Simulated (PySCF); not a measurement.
Gas-phase reaction: 3 CH2CF2 + 2 C2H5F ⇌ 4 CH2CHF + 2 CH2F2

Energies from PySCF, thermal terms from the rigid-rotor harmonic-oscillator model, ideal gas at 1 bar. † marks an energy on the PBE0/def2-TZVP geometry and frequencies; other levels use their own. MP2 freezes the core. 6-31G* has spherical d functions here. All species are closed-shell singlets. B3LYP is the form with VWN-RPA correlation. MP2 isn't extrapolated to the basis-set limit; its ΔH°(298 K) is 162.5 kJ in def2-SVP and 136.8 kJ in def2-TZVPP. The harmonic model lacks anharmonicity and excited electronic states, which grow with temperature; levels with a mode under 35 cm⁻¹ are left out. Internal rotation in C2H5F is treated as a harmonic vibration of one conformer, which makes the entropy rough.

```json
[
 {"level": "B3LYP/6-31G*", "ΔE electronic, kJ": "171", "ΔH°(298 K), kJ": "164", "ΔS°(298 K), J/K": "181", "ΔG°(1400 K), kJ": "-77"},
 {"level": "B3LYP/def2-TZVP†", "ΔE electronic, kJ": "123", "ΔH°(298 K), kJ": "116", "ΔS°(298 K), J/K": "181", "ΔG°(1400 K), kJ": "-124"},
 {"level": "BLYP/def2-TZVP†", "ΔE electronic, kJ": "104", "ΔH°(298 K), kJ": "98", "ΔS°(298 K), J/K": "181", "ΔG°(1400 K), kJ": "-143"},
 {"level": "M06-2X/def2-TZVP†", "ΔE electronic, kJ": "147", "ΔH°(298 K), kJ": "140", "ΔS°(298 K), J/K": "181", "ΔG°(1400 K), kJ": "-100"},
 {"level": "MP2/def2-TZVPP†", "ΔE electronic, kJ": "144", "ΔH°(298 K), kJ": "137", "ΔS°(298 K), J/K": "181", "ΔG°(1400 K), kJ": "-103"},
 {"level": "PBE/def2-SVP", "ΔE electronic, kJ": "186", "ΔH°(298 K), kJ": "179", "ΔS°(298 K), J/K": "180", "ΔG°(1400 K), kJ": "-60"},
 {"level": "PBE0/def2-QZVP†", "ΔE electronic, kJ": "158", "ΔH°(298 K), kJ": "151", "ΔS°(298 K), J/K": "181", "ΔG°(1400 K), kJ": "-89"},
 {"level": "PBE0/def2-SVP†", "ΔE electronic, kJ": "193", "ΔH°(298 K), kJ": "187", "ΔS°(298 K), J/K": "181", "ΔG°(1400 K), kJ": "-54"},
 {"level": "ωB97X-V/def2-TZVP†", "ΔE electronic, kJ": "156", "ΔH°(298 K), kJ": "150", "ΔS°(298 K), J/K": "181", "ΔG°(1400 K), kJ": "-91"}
]
```
ΔH° is lowest at BLYP/def2-TZVP† and highest at PBE0/def2-SVP†. No reference value is set beside these.
